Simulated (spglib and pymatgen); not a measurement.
**NbFeSi: one structure**

NbFeSi: orthorhombic, a = 6.2313 Å, b = 3.6828 Å, c = 7.1328 Å, α = 90.00°, β = 90.00°, γ = 90.00°.

Question: Give the spacings of the planes (-1 2 0) and (120) and the angle between them.

Answer: d(-1 2 0) = 1.766 Å, d(120) = 1.766 Å, angle between normals 32.9°; both lie in the zone [0 0 -1].

Question: Give the spacings of the planes (1 3 -2) and (213) and the angle between them.

Answer: d(1 3 -2) = 1.141 Å, d(213) = 1.682 Å, angle between normals 72.7°; both lie in the zone [11 -7 -5].

Question: Compute d for (2 -1 -1) and (0 1 -1) and their interplanar angle.

Answer: d(2 -1 -1) = 2.256 Å, d(0 1 -1) = 3.272 Å, angle between normals 113.5°; both lie in the zone [111].

Structure: Materials Project mp-1209887, relaxed with DFT. By spglib and pymatgen, symprec 0.01 Å.
